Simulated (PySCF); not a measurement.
Gas-phase reaction: 3 C2H6 + 3 C3H4 (propyne) = 5 C3H6 (propylene)

Energies from PySCF (xtb for GFN2), thermal terms from the rigid-rotor harmonic-oscillator model, ideal gas at 1 bar. Table values come from the NASA 1993 polynomials. † marks an energy on the PBE0/def2-TZVP geometry and frequencies; other levels use their own. MP2 and CCSD(T) freeze the core. 6-31G* has spherical d functions here. All species are closed-shell singlets. B3LYP is the form with VWN-RPA correlation. MP2 isn't extrapolated to the basis-set limit; its ΔH°(298 K) is -176.2 kJ in def2-SVP and -174.0 kJ in def2-TZVPP. CCSD(T) isn't extrapolated to the basis-set limit; its ΔH°(298 K) is -213.8 kJ in def2-SVP and -206.5 kJ in def2-TZVPP. The harmonic model lacks anharmonicity and excited electronic states, which grow with temperature; levels with a mode under 35 cm⁻¹ are left out. Internal rotation in C2H6, C3H6 (propylene) is treated as a harmonic vibration of one conformer, which makes the entropy rough.

```json
[
 {"level": "table", "ΔH°(298 K), kJ": "-203.4", "minus table": "-", "ΔG°(2500 K), kJ": "49.8"},
 {"level": "B3LYP/def2-TZVP†", "ΔH°(298 K), kJ": "-201.6", "minus table": "1.8", "ΔG°(2500 K), kJ": "35.6"},
 {"level": "CCSD(T)/def2-TZVPP†", "ΔH°(298 K), kJ": "-206.5", "minus table": "-3.1", "ΔG°(2500 K), kJ": "30.6"},
 {"level": "GFN2-xTB", "ΔH°(298 K), kJ": "-135.7", "minus table": "67.7", "ΔG°(2500 K), kJ": "86.9"},
 {"level": "HF/6-31G*", "ΔH°(298 K), kJ": "-192.3", "minus table": "11.1", "ΔG°(2500 K), kJ": "40.3"},
 {"level": "HF/def2-TZVP†", "ΔH°(298 K), kJ": "-192.8", "minus table": "10.6", "ΔG°(2500 K), kJ": "44.4"},
 {"level": "MP2/def2-TZVPP†", "ΔH°(298 K), kJ": "-174.0", "minus table": "29.4", "ΔG°(2500 K), kJ": "63.2"},
 {"level": "PBE/def2-TZVP†", "ΔH°(298 K), kJ": "-219.4", "minus table": "-16.0", "ΔG°(2500 K), kJ": "17.7"},
 {"level": "PBE0/def2-SVP†", "ΔH°(298 K), kJ": "-242.4", "minus table": "-39.0", "ΔG°(2500 K), kJ": "-5.2"},
 {"level": "r2SCAN/def2-TZVP†", "ΔH°(298 K), kJ": "-222.5", "minus table": "-19.1", "ΔG°(2500 K), kJ": "14.6"}
]
```
